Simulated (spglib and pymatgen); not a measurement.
# Er2Zn17: one structure

A powder of Er$_{2}$Zn$_{17}$ is trigonal.

Simulated powder pattern, Cu Kα, λ = 1.54184 Å (kinematic, ideal powder, no thermal factors, no anomalous dispersion; the 18 strongest lines at most, above 1 %, up to 2θ = 90°):

| 2θ (°) | I/Imax (%) |
|---|---|
| 28.96 | 30 |
| 33.97 | 10 |
| 35.20 | 41 |
| 36.41 | 24 |
| 40.86 | 59 |
| 41.14 | 100 |
| 41.94 | 14 |
| 41.96 | 32 |
| 42.21 | 19 |
| 46.20 | 24 |
| 55.89 | 8.2 |
| 59.38 | 12 |
| 60.01 | 16 |
| 67.20 | 17 |
| 74.41 | 18 |
| 76.10 | 20 |
| 88.57 | 8.5 |
| 89.29 | 14 |

Q: Assign Miller indices and find the cell.

A: Centring R, a = 8.8332 Å, b = 8.8332 Å, c = 12.9188 Å, α = 90.00°, β = 90.00°, γ = 120.00°. Lines: 28.96° (1 1 -2 3), 33.97° (1 2 -3 2), 35.20° (3 0 -3 0), 36.41° (0 2 -2 4), 40.86° (2 2 -4 0), 41.14° (0 3 -3 3)+(3 0 -3 3), 41.94° (2 1 -3 4), 41.96° (0006), 42.21° (2 0 -2 5), 46.20° (2 2 -4 3), 55.89° (3 0 -3 6)+(0 3 -3 6), 59.38° (4 1 -5 3)+(1 4 -5 3), 60.01° (2 2 -4 6), 67.20° (3 3 -6 3), 74.41° (6 0 -6 0), 76.10° (0 3 -3 9)+(3 0 -3 9), 88.57° (4 4 -8 0), 89.29° (0 6 -6 6)+(6 0 -6 6). The structure behind the pattern has space group R-3m, hexagonal axes (No. 166); the lines alone need not fix it.

Structure: Materials Project mp-30963, relaxed with DFT. (spglib and pymatgen; tolerance 0.01 Å.)
